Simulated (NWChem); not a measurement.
Isomers of C₃H₃NOSi, each optimised at PBE0/def2-SVP with NWChem, gas phase unless a solvent is named. Flexible species stand in one conformer each, which need not be the lowest.  Relative energies count from the lowest isomer at each level and are electronic, without zero-point energy, on those geometries.

A: O1C=C(C#N)[SiH2]1
B: C(#N)C1O[SiH2]C=1
C: C#C[SiH2]OC#N
D: C#C[SiH2]N=C=O

Q: Rank them by relative energy, B3LYP/def2-TZVP (kcal/mol), lowest first.

A: D (0.0), A (12.6), B (19.2), C (27.1)
